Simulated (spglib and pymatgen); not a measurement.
This cell was written in a non-standard basis with a shifted origin.

```
CELL_PARAMETERS angstrom
      0.00000    -2.43385     7.72529
      0.00000    -4.86771    -7.72529
      2.10778    -1.21693    -7.72529
ATOMIC_POSITIONS crystal
  Gd 0.95973 0.53334 0.34507
  Se 0.43038 0.79801 0.34507
  Se 0.48908 0.26866 0.34507
  Tl 0.95973 0.03334 0.34507
```

Task: Determine the space group and list the independent atoms.

Result: Trigonal, point group -3m, Pearson symbol hR4; the primitive cell holds 4 atoms. Sites, in one of the equivalent choices of origin:

Space group R-3m, hexagonal axes (No. 166); a = b = 4.2156 Å, c = 23.1759 Å, α = β = 90.00°, γ = 120.00°

```
atom  site  symmetry       x       y       z
----  ----  --------  ------  ------  ------
Gd      3b       -3m  0.0000  0.0000  0.5000
Tl      3a       -3m  0.0000  0.0000  0.0000
Se      6c        3m  0.0000  0.0000  0.2353
```

Structure: Materials Project mp-569393, relaxed with DFT. By spglib and pymatgen, symprec 0.01 Å.
